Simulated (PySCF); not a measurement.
Constitutional and geometric isomers with formula C2H5NO. Gas-phase values, no solvent. One relaxed conformer stands for each flexible species; it need not be the lowest. Strings in code marks are SMILES.

All values below come from B3LYP-D3(BJ)/def2-TZVP run with PySCF. All candidates: neutral, multiplicity 1. B3LYP has the VWN-RPA correlation part, as in Gaussian. 

The HOMO comes out as -7.58 eV and the HOMO–LUMO gap is 6.87 eV.

**Question.** Name which member has these values.
A. `C1NCO1`
B. `C/N=C\O` (N–C–O–H torsion 0°)
C. `CNC=O` (C–N–C–O torsion 0°)
D. `[H]/N=C/CO` (N–C–C–O torsion 0°, C–C–O–H torsion 0°)

**Answer.** D, `[H]/N=C/CO` (N–C–C–O torsion 0°, C–C–O–H torsion 0°). The others give `C1NCO1`: -6.55 eV, 7.20 eV; `C/N=C\O` (N–C–O–H torsion 0°): -7.32 eV, 7.48 eV; `CNC=O` (C–N–C–O torsion 0°): -7.23 eV, 7.63 eV
